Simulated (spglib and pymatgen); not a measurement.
Ba3PbO: one structure

Space group Pm-3m (No. 221); a = 5.5218 Å, b = 5.5218 Å, c = 5.5218 Å, α = 90.00°, β = 90.00°, γ = 90.00°

| atom | site | symmetry | x | y | z |
|---|---|---|---|---|---|
| Ba | 3c | 4/mm.m | 0.0000 | 0.5000 | 0.5000 |
| Pb | 1a | m-3m | 0.0000 | 0.0000 | 0.0000 |
| O | 1b | m-3m | 0.5000 | 0.5000 | 0.5000 |

**Question.** List the strongest reflections for Cu Kα radiation (λ = 1.54184 Å).

**Answer.** Simulated powder pattern, Cu Kα, λ = 1.54184 Å (kinematic, ideal powder, no thermal factors, no anomalous dispersion; the 30 strongest lines at most, above 1 %, up to 2θ = 90°):

| 2θ (°) | I/Imax (%) | hkl |
|---|---|---|
| 16.05 | 2.0 | (100) |
| 22.77 | 5.8 | (110) |
| 27.99 | 100 | (111) |
| 32.43 | 58 | (200) |
| 36.38 | 1.4 | (210) |
| 40.00 | 2.8 | (211) |
| 46.52 | 42 | (220) |
| 52.40 | 1.3 | (310) |
| 55.17 | 46 | (311) |
| 57.85 | 15 | (222) |
| 62.98 | 1.5 | (321) |
| 67.90 | 6.8 | (400) |
| 74.97 | 19 | (331) |
| 77.27 | 19 | (420) |
| 86.31 | 15 | (422) |

Structure: Materials Project mp-29242, relaxed with DFT. By spglib and pymatgen, symprec 0.01 Å.
